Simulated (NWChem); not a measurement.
|  | SMILES | formula | geometry optimised at |
|---|---|---|---|
| A | O([Si](F)(F)F)C | CH3F3OSi | B3LYP/6-31G* (spherical d) |
| B | C[SiH](N)F | CH6FNSi | B3LYP/6-31G* (spherical d) |
| C | CN[SiH2]F | CH6FNSi | B3LYP/6-31G* (spherical d) |
| D | N#CCB(O)O | C2H4BNO2 | B3LYP/6-31G* (spherical d) |

Task: Rank by dipole moment, lowest first, as NWChem gives it at PBE/def2-TZVP. Flexible species stand in one conformer each, which need not be the lowest.

Result: B (1.70 D), C (2.08 D), A (2.36 D), D (2.89 D)
